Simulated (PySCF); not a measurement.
Gas-phase reaction: SnH2F2 + O2 → SnO2 + 2 HF

Method: PySCF energies plus ideal-gas RRHO corrections (1 bar). † marks an energy on the PBE0/def2-TZVP geometry and frequencies. MP2 freezes the core. Open shells (unrestricted): O2 (multiplicity 3); the rest are closed-shell singlets. Sn: scalar-relativistic def2 core potential, no spin-orbit coupling. SnH2F2, SnO2: computed as isolated molecules; such fragments, hydroxides, amides, oligomers or adducts are transient or little studied in the gas. MP2 isn't extrapolated to the basis-set limit; its ΔH°(298 K) is 31.8 kJ in def2-SVP and -87.6 kJ in def2-TZVPP. The harmonic model lacks anharmonicity and excited electronic states, which grow with temperature; levels with a mode under 35 cm⁻¹ are left out.

ΔH° and ΔS° at 298 K: M06-2X/def2-TZVP† 38 kJ, 106 J/K; MP2/def2-SVP† 32 kJ, 106 J/K; PBE0/def2-QZVP† 21 kJ, 106 J/K; PBE0/def2-SVP† 112 kJ, 106 J/K; ωB97M-V/def2-TZVP† 41 kJ, 106 J/K; ωB97X-V/def2-TZVP† 66 kJ, 106 J/K.

Question: With the heat capacities included, give log10 K (1 bar) at 500, 600, 800, 1400, 2000 K from M06-2X/def2-TZVP†, MP2/def2-SVP†, PBE0/def2-QZVP†, PBE0/def2-SVP†, ωB97M-V/def2-TZVP†, ωB97X-V/def2-TZVP†.

Answer: 
```json
[
 {"T (K)": "500", "M06-2X/def2-TZVP†": "1.6", "MP2/def2-SVP†": "2.3", "PBE0/def2-QZVP†": "3.4", "PBE0/def2-SVP†": "-6.1", "ωB97M-V/def2-TZVP†": "1.3", "ωB97X-V/def2-TZVP†": "-1.3"},
 {"T (K)": "600", "M06-2X/def2-TZVP†": "2.3", "MP2/def2-SVP†": "2.8", "PBE0/def2-QZVP†": "3.8", "PBE0/def2-SVP†": "-4.2", "ωB97M-V/def2-TZVP†": "2.1", "ωB97X-V/def2-TZVP†": "-0.1"},
 {"T (K)": "800", "M06-2X/def2-TZVP†": "3.1", "MP2/def2-SVP†": "3.5", "PBE0/def2-QZVP†": "4.3", "PBE0/def2-SVP†": "-1.7", "ωB97M-V/def2-TZVP†": "3.0", "ωB97X-V/def2-TZVP†": "1.3"},
 {"T (K)": "1400", "M06-2X/def2-TZVP†": "4.1", "MP2/def2-SVP†": "4.3", "PBE0/def2-QZVP†": "4.8", "PBE0/def2-SVP†": "1.3", "ωB97M-V/def2-TZVP†": "4.0", "ωB97X-V/def2-TZVP†": "3.1"},
 {"T (K)": "2000", "M06-2X/def2-TZVP†": "4.4", "MP2/def2-SVP†": "4.6", "PBE0/def2-QZVP†": "4.9", "PBE0/def2-SVP†": "2.5", "ωB97M-V/def2-TZVP†": "4.3", "ωB97X-V/def2-TZVP†": "3.7"}
]
```
